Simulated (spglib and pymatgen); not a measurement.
Film: MnGa4, Im-3m (No. 229), a = b = c = 5.5437 Å, α = β = γ = 90.00°.

Substrate: Si, Fd-3m, origin choice 1 (No. 227), a = b = c = 5.4437 Å, α = β = γ = 90.00°; face (110).

### Question
How well do low-index faces of MnGa4 match Si (110)? Give a small common cell within about 3 % in length and 1 % in angle.

### Answer
One answer among several that fit: lattice matching after Zur and McGill, cells up to 250 Å², about 3 % in length and 1 % in angle, strain as put on the film; geometry alone, chemistry at the interface ignored.

```
film face  film meshes  substrate meshes  area (Å²)  side 1 (Å)  side 2 (Å)  angle (°)  strain 1 (%)  strain 2 (%)
---------  -----------  ----------------  ---------  ----------  ----------  ---------  ------------  ------------
(001)                5                 7      146.7        5.44       26.94       90.0          -1.8          -2.8
(110)                2                 2       41.9        5.44        7.70       90.0          -1.8          -1.8
(111)                4                10      209.5        7.70       27.22       90.0          -1.8          +0.2
(211)                6                11      230.5        9.43       24.65       82.7          +2.6          -0.6
```

Si: Structure: Materials Project mp-149, relaxed with DFT.

Structure: Materials Project mp-1069288, relaxed with DFT. Analysis: spglib and pymatgen, 0.01 Å.
